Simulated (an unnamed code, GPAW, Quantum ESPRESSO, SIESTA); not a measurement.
**Code comparison for MgVSnO4 (P1, 7 atoms in the cell)**

Self-consistent single point, at a second geometry (lattice scaled by 0.98). First geometry:

```yaml
crystal:
  lattice:
    - [5.21804, 0.00000, 0.00000]
    - [0.00000, 3.11934, 0.00000]
    - [-0.11204, 0.00000, 5.23343]
  atoms:
    - { symbol: Mg, position: [0.99669, 0.50577, 0.49395] }
    - { symbol: V, position: [0.00130, 0.49767, 0.99529], spin: 2.0 }
    - { symbol: Sn, position: [0.50484, 0.00665, 0.49239] }
    - { symbol: O, position: [0.32713, 0.49915, 0.70268] }
    - { symbol: O, position: [0.67292, 0.50443, 0.28862] }
    - { symbol: O, position: [0.14429, 0.02556, 0.26835] }
    - { symbol: O, position: [0.85282, 0.96076, 0.75873] }
```
(The spins are starting values, not results.)

Shared settings, as the unnamed code writes them: kpoints.mp_grid.grid = 3 4 3; scf.occupations.method = fermi_dirac; scf.occupations.width = 0.1 eV. Potentials and cutoffs stand in the table.

| code | model | ΔF from the first geometry (meV/atom) | pressure (GPa) | largest force (eV/Å) | size of the net moment (μB/atom) | cutoff |
|---|---|---|---|---|---|---|
| GPAW | PBEsol, GPAW PAW datasets PBEsol (made by gpaw-setup) | -4.1 | – | 1.331 | 0.40 | 900 eV |
| unnamed code | PBEsol, PAW files made with PBE | -4.8 | 3.41 | 1.228 | 0.40 | default |
| SIESTA | GGA PBEsol, numerical atomic orbitals DZP, PseudoDojo PBEsol standard norm-conserving potentials (rewritten from UPF to PSML) | 11.6 | 8.01 | 1.410 | 0.40 | grid 350 Ry |
| Quantum ESPRESSO | PBEsol, PseudoDojo standard norm-conserving (PBESOL) pseudopotentials | -5.4 | 3.65 | 1.245 | 0.40 | 85 Ry |

Size of the force on each atom (eV/Å): Sizes of forces hide their directions.

| code | Mg1 | V2 | Sn3 | O4 | O5 | O6 | O7 |
|---|---|---|---|---|---|---|---|
| GPAW | 0.805 | 0.519 | 1.218 | 0.432 | 0.783 | 0.839 | 1.331 |
| unnamed code | 0.794 | 0.473 | 1.214 | 0.531 | 0.898 | 0.864 | 1.228 |
| SIESTA | 0.915 | 0.534 | 1.340 | 0.950 | 1.410 | 1.040 | 1.329 |
| Quantum ESPRESSO | 0.803 | 0.474 | 1.225 | 0.512 | 0.884 | 0.855 | 1.245 |

A dash marks a value that a program does not give, or that is left out as unsure.

On the unnamed code's run: with one magnetic atom in the cell only a parallel order is possible.

The spread over the programs that give each value: ΔF from the first geometry within 17.0 meV/atom; pressure within 4.60 GPa; largest force within 0.182 eV/Å; size of the net moment within 0.00 μB/atom.

SIESTA uses small atom-centred bases, whose incompleteness enters pressures, forces and empty levels differently from a plane-wave cutoff. The unnamed code's pressure is given at a fixed set of plane waves, as the other plane-wave codes print theirs; with its correction for the finite basis it is 3.82 GPa (the shift of 0.40 GPa shows how far the cutoff is from converged). The pressure of GPAW is left out: its cutoff lies under the one at which its stress was checked. In the pressure, SIESTA (by 4.48) lies more than 1 GPa from the median of the plane-wave programs. In the force vectors, GPAW (by 0.131) and SIESTA (by 0.536) lie more than 0.08 eV/Å from the median of the plane-wave programs.

The shared mesh is coarse (it stands for a supercell whose shortest vector is 12 Å), so the values are not converged in it.

The starting cell comes from a database of computed structures (which also holds hypothetical and non-ambient phases and stackings), without a prior relaxation at this level. Its atoms were displaced at random from the sites of space group no. 10. For this run, on top of that: lattice scaled by 0.98.

Keys are those of the unnamed code.
